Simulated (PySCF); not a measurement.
Gas-phase reaction: 2 vinylsilane + 2 C2H2 (acetylene) ⇌ 2 H3SiCCH + C4H8 (isobutene)

Method: PySCF energies (xtb for GFN2) plus ideal-gas RRHO corrections (1 bar). † marks an energy on the PBE0/def2-TZVP geometry and frequencies; other levels use their own. CCSD(T) freezes the core. All species are closed-shell singlets. CCSD(T) isn't extrapolated to the basis-set limit. The harmonic model lacks anharmonicity and excited electronic states, which grow with temperature; levels with a mode under 35 cm⁻¹ are left out. Internal rotation in vinylsilane, C4H8 (isobutene) is treated as a harmonic vibration of one conformer, which makes the entropy rough.

ΔH° and ΔS° at 298 K: CCSD(T)/def2-SVP† -198 kJ, -147 J/K; GFN2-xTB -227 kJ, -148 J/K; HF/def2-TZVP† -176 kJ, -147 J/K; PBE/def2-SVP -210 kJ, -148 J/K; r2SCAN/def2-TZVP† -208 kJ, -147 J/K.

With the heat capacities included, give log10 K (1 bar) at 500, 800, 1200, 1800, 2500 K from CCSD(T)/def2-SVP†, GFN2-xTB, HF/def2-TZVP†, PBE/def2-SVP, r2SCAN/def2-TZVP†.


```json
[
 {"T (K)": "500", "CCSD(T)/def2-SVP†": "12.9", "GFN2-xTB": "16.0", "HF/def2-TZVP†": "10.6", "PBE/def2-SVP": "14.2", "r2SCAN/def2-TZVP†": "14.0"},
 {"T (K)": "800", "CCSD(T)/def2-SVP†": "5.1", "GFN2-xTB": "7.0", "HF/def2-TZVP†": "3.6", "PBE/def2-SVP": "5.8", "r2SCAN/def2-TZVP†": "5.7"},
 {"T (K)": "1200", "CCSD(T)/def2-SVP†": "0.7", "GFN2-xTB": "2.0", "HF/def2-TZVP†": "-0.2", "PBE/def2-SVP": "1.2", "r2SCAN/def2-TZVP†": "1.2"},
 {"T (K)": "1800", "CCSD(T)/def2-SVP†": "-2.2", "GFN2-xTB": "-1.3", "HF/def2-TZVP†": "-2.8", "PBE/def2-SVP": "-1.8", "r2SCAN/def2-TZVP†": "-1.9"},
 {"T (K)": "2500", "CCSD(T)/def2-SVP†": "-3.7", "GFN2-xTB": "-3.2", "HF/def2-TZVP†": "-4.2", "PBE/def2-SVP": "-3.5", "r2SCAN/def2-TZVP†": "-3.5"}
]
```
